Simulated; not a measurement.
dichlorodifluoromethane (CCl2F2), singlet, at a GFN2-xTB geometry; SC-NEVPT2/6-31G, CASSCF(4,4).

Here is a job for the program.
Input for the program:
```yaml
crystal:
  periodic: [false, false, false]
  atoms:
    - {symbol: F, position_ang: [-0.07603192, -1.19575970, -0.99440703]}
    - {symbol: C, position_ang: [-0.03141305, -0.33831087, 0.02169554]}
    - {symbol: F, position_ang: [-0.13283572, -1.05369368, 1.13866227]}
    - {symbol: Cl, position_ang: [-1.39634785, 0.78739506, -0.08962670]}
    - {symbol: Cl, position_ang: [1.51801180, 0.52289586, 0.00559902]}
basis:
  gaussian:
    orbitals: 6-31G
magnetization: {spin_polarized: false}
correlation: {method: sc_nevpt2, electrons: all, active_space: {window: {electrons: 4, orbitals: 4}}}
```

Q: Write the output that the program gives for this input, abridged.

A: 
```
Functional definition: HF
557 factors; integrals over basis functions are off by at most 1.3e-4 eV
mean field evaluation 1: about -31438.5422 eV, gradient 4.2e1 eV
mean field evaluation 2: about -31438.8637 eV, gradient 4.3e1 eV
mean field evaluation 4: about -31443.9061 eV, gradient 2.3e0 eV
mean field evaluation 8: about -31443.9476 eV, gradient 1.9e-1 eV
mean field -31443.94781624 eV, -1155.5437687736 hartree, gradient 9.8e-6 eV, S^2 0.000000; 0 other end points of the search recorded, 0 dependent functions left out
reference -31443.94781624 eV, -1155.5437687736 hartree; 29, 29 occupied and 24, 24 virtual orbitals, 557 factors
state -31445.18993810 eV, -1155.5894159099 hartree
state -31445.18993810 eV, -1155.5894159099 hartree; corrected -31455.63289102 eV, -1155.9731873512 hartree
Total energy: -31455.63289102 eV, -1155.9731873512 hartree
```
